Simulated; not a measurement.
DFT, PBE, plane waves, the program's default PAW files, spin-polarised: Ba(CuS)2, supercell, atoms displaced (from the phase in space group 139, mp-4255) (S4Cu4Ba2), 10 atoms, spin-polarised from a ferromagnetic start (1 μB on Cu), ending non-magnetic. Basis and mesh were picked for this test and aren't claimed converged.

```
Property                                                                   Result
---------------------------------------  ----------------------------------------
cell                                     6.90, 6.90, 13.80 Å; 147.2, 147.2, 47.1°
distance to the nearest atom                                       2.32 to 3.26 Å
task                                                                 single point
k mesh                                                                      4×4×4
hamiltonian.xc                                                                pbe
kind of files                                                                 paw
scf.occupations.method                                                fermi_dirac
scf.occupations.width                                                     0.05 eV
output.forces                                                                true
magnetization.spin_polarized                                                 true
binding of workers (--pin)                                                    off
k-point pools (--kpoint-pools)                                                  1
memory maximum (--max-ram)                                                   8GiB
accuracy                                                         medium (default)
basis.precision                                                    auto (default)
basis.xc_grid                                                         2 (default)
scf.eigensolver.kind                                               auto (default)
scf.convergence.dr2_threshold                                     1e-07 (default)
scf.lower_state_search                                            light (default)
k-points after symmetry (for each spin)                                        36
bands at the start                                                             75
electrons                                                                     120
plane waves at Γ                                                             3759
cutoff (eV)                                                                   420
FFT grid                                                                 40×48×40
symmetry operations                                                             1
```

Settings of this run: scf.mixing.algorithm = anderson, scf.mixing.preconditioner = auto, scf.mixing.ndim = 1; 4 threads.

| iteration | dr2 (eV) | Hψ |
|---|---|---|
| 1 | 4.03e2 | 31609 |
| 2 | 4.05e1 | 19992 |
| 3 | 1.22e1 | 13868 |
| 4 | 2.08e0 | 10562 |
| 5 | 8.49e-1 | 10014 |
| 6 | 3.50e-1 | 8175 |
| 7 | 1.57e-1 | 8894 |
| 8 | 9.76e-2 | 6191 |
| 9 | 5.47e-2 | 5868 |
| 10 | 3.38e-2 | 4948 |
| 11 | 2.03e-2 | 4932 |
| 12 | 1.25e-2 | 4981 |
| 13 | 7.62e-3 | 5028 |
| 14 | 4.69e-3 | 5076 |
| … | … | … |
| 26 | 2.53e-5 | 5050 |
| 27 | 1.71e-5 | 5000 |
| 28 | 1.16e-5 | 4977 |
| 29 | 7.87e-6 | 4992 |
| 30 | 5.36e-6 | 5009 |
| 31 | 3.66e-6 | 4961 |
| 32 | 2.51e-6 | 5009 |
| 33 | 1.72e-6 | 4981 |
| … | … | … |
| 44 | 2.92e-8 | 10743 |
| 45 | 2.03e-8 | 10615 |
| 46 | 1.41e-8 | 10635 |
| 47 | 9.76e-9 | 10588 |
| 48 | 6.78e-9 | 10614 |
| 49 | 4.71e-9 | 10582 |
| 50 | 3.27e-9 | 10658 |
| 51 | 2.28e-9 | 10663 |

It converged after 51 SCF iterations (all cycles of the run, searches included).

Q: Which change of one setting makes this cycle converge in far fewer steps?

A: One answer among several that fit: scf.mixing.ndim = 16 (19 SCF iterations (all cycles of the run, searches included)) or scf.mixing.ndim = not set (20 SCF iterations (all cycles of the run, searches included)), all else kept. The other changes of this size gave: scf.mixing.ndim = 4 (25). The first change moves the result by: energy under 0.001 meV/atom, forces (largest component) 0.0089 meV/Å, magnetization under 0.001 μB/atom, absolute magnetization under 0.001 μB/atom. Counts are of single runs.

Keys are those of the program.
